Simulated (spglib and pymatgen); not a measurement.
```cif
data_I48W24
_chemical_formula_sum 'W24 I48'
_space_group_name_H-M_alt 'Cmce'
_space_group_IT_number 64
_space_group_name_Hall '-C 2ac 2'
_cell_length_a 16.63005
_cell_length_b 12.80266
_cell_length_c 12.79395
_cell_angle_alpha 90.000
_cell_angle_beta 90.000
_cell_angle_gamma 90.000
loop_
_atom_site_label
_atom_site_type_symbol
_atom_site_symmetry_multiplicity
_atom_site_Wyckoff_symbol
_atom_site_fract_x
_atom_site_fract_y
_atom_site_fract_z
_atom_site_occupancy
W1 W 8 d 0.11284 0.00000 0.00000 1
W2 W 8 f 0.00000 0.43284 0.36913 1
W3 W 8 f 0.00000 0.13097 0.06718 1
I1 I 8 d 0.28334 0.00000 0.00000 1
I2 I 16 g 0.11899 0.06841 0.21026 1
I3 I 8 f 0.00000 0.34319 0.15704 1
I4 I 16 g 0.38076 0.28989 0.06795 1
```

Problem. Which lines does a powder of this crystal give with Mo Kα radiation (λ = 0.71073 Å)?

Solution. Simulated powder pattern, Mo Kα, λ = 0.71073 Å (kinematic, ideal powder, no thermal factors, no anomalous dispersion; the 30 strongest lines at most, above 1 %, up to 2θ = 45°):

```tsv
2θ (°)	d (Å)	I/Imax (%)	hkl
4.90	8.315	36	(200)
5.12	7.949	100	(111)
6.37	6.399	21	(002)+(020)
10.24	3.982	6.5	(312)
12.13	3.364	6.6	(421)
13.67	2.987	5.2	(240)
13.67	2.985	5.1	(204)
14.27	2.862	8.0	(042)+(024)
15.08	2.708	4.4	(314)
15.13	2.699	6.0	(423)
16.11	2.536	5.7	(440)
16.12	2.535	5.8	(404)
16.43	2.488	7.3	(441)
17.34	2.357	7.2	(442)+(424)
17.37	2.353	5.1	(152)
17.79	2.298	6.7	(711)
17.90	2.285	5.5	(225)
18.02	2.269	4.3	(514)
18.30	2.234	5.9	(533)
18.72	2.185	6.2	(352)+(623)
18.80	2.176	6.0	(153)+(135)
19.53	2.095	5.6	(604)+(640)
19.69	2.079	9.0	(800)
19.84	2.063	5.2	(425)
20.43	2.004	9.6	(551)
20.44	2.003	9.7	(515)
21.18	1.934	4.2	(552)
21.62	1.895	5.2	(136)
22.37	1.832	4.8	(553)+(535)
34.30	1.205	6.7	(577)
```

The structure is the DFT-relaxed one (GGA, GGA+U or r2SCAN) of Materials Project entry mp-1207889. Worked out with spglib and pymatgen to 0.01 Å.
